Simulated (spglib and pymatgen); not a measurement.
Cd(InSe2)2 in P-42m

```cif
data_CdIn2Se4
_chemical_formula_sum 'Cd1 In2 Se4'
_space_group_name_H-M_alt 'P-42m'
_space_group_IT_number 111
_space_group_name_Hall 'P -4 2'
_cell_length_a 5.84281
_cell_length_b 5.84281
_cell_length_c 6.02750
_cell_angle_alpha 90.000
_cell_angle_beta 90.000
_cell_angle_gamma 90.000
loop_
_atom_site_label
_atom_site_type_symbol
_atom_site_symmetry_multiplicity
_atom_site_Wyckoff_symbol
_atom_site_fract_x
_atom_site_fract_y
_atom_site_fract_z
_atom_site_occupancy
Cd1 Cd 1 a 0.00000 0.00000 0.00000 1
In1 In 2 f 0.00000 0.50000 0.50000 1
Se1 Se 4 n 0.27206 0.27206 0.23639 1
```

**Question.** Decompose the zone-centre vibrations into irreducible representations and say which are IR or Raman active.

**Answer.** Point group -42m, 7 atoms in the primitive cell, 21 modes. Γ = 2A1 + 2A2 + B1 + 4B2 + 6E. Acoustic: B2 + E. IR active: 3B2 + 5E. Raman active: 2A1 + B1 + 3B2 + 5E. Silent: 2A2. (Labels as in phonopy's character tables, standard setting.)

Coordinates from mp-568032 of the Materials Project (computed, not measured). (spglib and pymatgen; tolerance 0.01 Å.)
